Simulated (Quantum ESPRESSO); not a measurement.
# Dipole at the next field: 1T-SbTeBr, 1 layer

How the rows were computed: Quantum ESPRESSO 7.5, PBE, PseudoDojo norm-conserving; sawtooth field along the normal with dipole correction, ions clamped, threshold 1e-9 Ry; cell area 15.590 Å².

| field (V/Å) | dipole (e Å a cell) |
| --- | --- |
| 0 | 0.07872 |
| 0.1 | 0.12669 |
| 0.2 | 0.17455 |

To predict: What is the dipole at 0.3 V/Å, and what electrostatic thickness 4πα/A follows from the rows?

**Worked estimate.** The slope is (0.17455 − (0.07872))/0.2 = 0.4792 e Å²/V, so 4πα/A = 180.95 × 0.4792/15.590 = 5.56 Å. Linear response gives p = 0.07872 + 0.4792 × (0.3) = 0.22247 e Å; a parabola through the three rows gives 0.22230.

**The withheld run.** p = 0.22239 e Å. The line misses by 0.1 % of the induced dipole and the parabola by 0.1 %. The response is linear over this range.

**Limits.** Electrons alone respond; local and semilocal functionals tend to overscreen.

Measured cost of this study's runs, whether or not they are used above (Quantum ESPRESSO's pw.x, SCF, PBE, SbTeBr, 3 atoms, k-mesh 6×6×1, cutoff 72 Ry): 4 runs, 47 to 60 s each, on 4 MPI ranks of Arm Neoverse V1, shared host.
